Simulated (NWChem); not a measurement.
Isomers of CH5GeNOSi, each optimised at PBE0/def2-SVP with NWChem, gas phase unless a solvent is named. Flexible species stand in one conformer each, which need not be the lowest.  Relative energies count from the lowest isomer at each level and are electronic, without zero-point energy, on those geometries. Shieldings are non-relativistic GIAO values without spin-orbit effects.

A: C1O[SiH2][GeH2][N]=1
B: [O](C#N)[GeH2][SiH3]
C: [GeH3][C]1=N[SiH2]O1
D: O=C=N[SiH2][GeH3]

```csv
quantity,A,B,C,D
"relative energy, PBE/def2-TZVP (kcal/mol)",___,37.4,27.7,0.0
"relative energy, r2SCAN/def2-TZVP (kcal/mol)",___,38.1,26.8,0.0
"orbital gap (eV), PBE0/def2-SVP",___,6.79,6.99,7.97
"highest harmonic frequency (cm⁻¹), PBE0/def2-SVP",___,2407,2289,2490
"29Si shift against tetramethylsilane, PBE0/pcSseg-1 (ppm)",___,-102.7,47.5,-55.0
```

Task: Complete the blanks.

Result: 
- relative energy, PBE/def2-TZVP (kcal/mol), A: 6.9
- relative energy, r2SCAN/def2-TZVP (kcal/mol), A: 6.3
- orbital gap (eV), PBE0/def2-SVP, A: 7.01
- highest harmonic frequency (cm⁻¹), PBE0/def2-SVP, A: 3136
- 29Si shift against tetramethylsilane, PBE0/pcSseg-1 (ppm), A: -29.8
